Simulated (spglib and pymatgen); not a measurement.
# Ca₅Bi₃: one structure

Space group Pnma (No. 62); a = 12.7891 Å, b = 9.7466 Å, c = 8.4565 Å, α = 90.00°, β = 90.00°, γ = 90.00°

```json
[
 {"atom": "Ca", "site": "8d", "symmetry": "1", "x": "0.0750", "y": "0.5432", "z": "0.1941"},
 {"atom": "Ca", "site": "4c", "symmetry": ".m.", "x": "0.2712", "y": "0.2500", "z": "0.3197"},
 {"atom": "Ca", "site": "4c", "symmetry": ".m.", "x": "0.2100", "y": "0.2500", "z": "0.8482"},
 {"atom": "Ca", "site": "4c", "symmetry": ".m.", "x": "0.4943", "y": "0.2500", "z": "0.0353"},
 {"atom": "Bi", "site": "8d", "symmetry": "1", "x": "0.1709", "y": "0.0131", "z": "0.5651"},
 {"atom": "Bi", "site": "4c", "symmetry": ".m.", "x": "0.0165", "y": "0.2500", "z": "0.0777"}
]
```

### Question
Compute the powder pattern for Mo Kα radiation (λ = 0.71073 Å).

### Answer
Simulated powder pattern, Mo Kα, λ = 0.71073 Å (kinematic, ideal powder, no thermal factors, no anomalous dispersion; the 30 strongest lines at most, above 1 %, up to 2θ = 45°):

| 2θ (°) | I/Imax (%) | hkl |
|---|---|---|
| 9.64 | 28 | (002) |
| 10.16 | 26 | (102) |
| 10.17 | 86 | (121) |
| 10.52 | 51 | (220) |
| 10.71 | 100 | (301) |
| 10.99 | 16 | (112) |
| 13.17 | 59 | (122) |
| 13.61 | 35 | (321) |
| 13.65 | 23 | (401) |
| 14.29 | 60 | (222) |
| 15.28 | 41 | (420) |
| 15.84 | 17 | (203) |
| 16.39 | 22 | (213) |
| 16.77 | 41 | (040) |
| 17.94 | 36 | (223) |
| 18.55 | 13 | (332) |
| 18.70 | 34 | (521) |
| 19.19 | 13 | (600) |
| 19.35 | 16 | (403)+(004) |
| 19.38 | 12 | (042) |
| 19.62 | 16 | (104) |
| 19.94 | 40 | (341) |
| 21.52 | 17 | (602) |
| 24.47 | 13 | (702)+(721) |
| 25.60 | 13 | (640) |
| 25.71 | 15 | (443)+(044) |
| 25.92 | 15 | (144) |
| 26.59 | 21 | (524) |
| 27.41 | 17 | (642)+(035) |
| 27.50 | 12 | (821)+(405) |

The structure is the DFT-relaxed one (GGA, GGA+U or r2SCAN) of Materials Project entry mp-27145. Worked out with spglib and pymatgen to 0.01 Å.
